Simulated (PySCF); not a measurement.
Gas-phase reaction: TaOCl3 + 2 Cl → TaCl5 + O

Energies from PySCF, thermal terms from the rigid-rotor harmonic-oscillator model, ideal gas at 1 bar. † marks an energy on the PBE0/def2-TZVP geometry and frequencies; other levels use their own. Open shells (unrestricted): Cl (multiplicity 2), O (multiplicity 3); the rest are closed-shell singlets. Spin-orbit splitting is ignored; it lowers the true energy and changes the entropy of Cl, O. Ta: scalar-relativistic def2 core potential, no spin-orbit coupling.

PBE/def2-SVP gives ΔH°(298 K) = 14 kJ.

Task: What do PBE0/def2-QZVP†, r2SCAN/def2-TZVP†, ωB97M-V/def2-TZVP† give?

Result: PBE0/def2-QZVP†: -5 kJ; r2SCAN/def2-TZVP†: -10 kJ; ωB97M-V/def2-TZVP†: -5 kJ. For scale, ΔH°(298 K) is 14 kJ at this level, -5 kJ at ωB97M-V/def2-TZVP†, and runs from -49 to 149 kJ over the 17 levels computed († marks an energy on the PBE0/def2-TZVP geometry).
